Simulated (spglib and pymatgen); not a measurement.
Simulated powder pattern, Fe Kα, λ = 1.93735 Å (kinematic, ideal powder, no thermal factors, no anomalous dispersion; the 14 strongest lines at most, above 1 %, up to 2θ = 90°):

```tsv
2θ (°)	I/Imax (%)
33.89	2.2
48.69	100
71.32	16
```

Question: To which candidate does the pattern belong?
A) ZrZn, Pm-3m (No. 221), a = b = c = 3.3233 Å, α = β = γ = 90.00°
B) ZrSi2, Cmcm (No. 63), a = 3.6835 Å, b = 14.8711 Å, c = 3.6732 Å, α = β = γ = 90.00°
C) ZrZn2, Fd-3m, origin choice 1 (No. 227), a = b = c = 7.3571 Å, α = β = γ = 90.00°
D) ZrO2, P4₂/nmc, origin choice 1 (No. 137), a = b = 3.6002 Å, c = 5.2252 Å, α = β = γ = 90.00°

Answer: A, ZrZn, Pm-3m (No. 221), a = b = c = 3.3233 Å, α = β = γ = 90.00°

Other candidates: ZrZn2, DFT-relaxed, Materials Project mp-1401; ZrSi2, DFT-relaxed, Materials Project mp-1515; ZrO2, DFT-relaxed, Materials Project mp-2574.

Coordinates from mp-570276 of the Materials Project (computed, not measured). Analysis: spglib and pymatgen, 0.01 Å.
